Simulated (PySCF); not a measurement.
Gas-phase reaction: 6 AlH2Cl = 2 Al + 3 Cl2 + 2 Al2H6

Energies from PySCF, thermal terms from the rigid-rotor harmonic-oscillator model, ideal gas at 1 bar. † marks an energy on the PBE0/def2-TZVP geometry and frequencies; other levels use their own. MP2 and CCSD(T) freeze the core. Open shells (unrestricted): Al (multiplicity 2, electronic degeneracy 6); the rest are closed-shell singlets. Spin-orbit splitting is ignored; it lowers the true energy and changes the entropy of Al. AlH2Cl, Al2H6: computed as isolated molecules; such fragments, hydroxides, amides, oligomers or adducts are transient or little studied in the gas. MP2 isn't extrapolated to the basis-set limit; its ΔH°(298 K) is 1724.3 kJ in def2-SVP and 1676.7 kJ in def2-TZVPP. CCSD(T) isn't extrapolated to the basis-set limit; its ΔH°(298 K) is 1631.0 kJ in def2-SVP and 1592.8 kJ in def2-TZVPP. The harmonic model lacks anharmonicity and excited electronic states, which grow with temperature; levels with a mode under 35 cm⁻¹ are left out.

```tsv
level	ΔE electronic, kJ	ΔH°(298 K), kJ	ΔS°(298 K), J/K	ΔG°(2000 K), kJ
BLYP/def2-TZVP†	1506	1519	29	1436
CCSD(T)/def2-TZVPP†	1580	1593	29	1510
M06-2X/def2-TZVP†	1592	1605	29	1522
MP2/def2-TZVPP†	1664	1677	29	1594
PBE/def2-SVP	1553	1563	34	1467
PBE/def2-TZVP†	1485	1497	29	1414
PBE0/def2-QZVP†	1539	1551	29	1468
PBE0/def2-SVP†	1619	1631	29	1548
LDA/def2-TZVP†	1504	1517	29	1434
ωB97X-V/def2-TZVP†	1608	1621	29	1538
```
ΔH° is lowest at PBE/def2-TZVP† and highest at MP2/def2-TZVPP†. No reference value is set beside these.
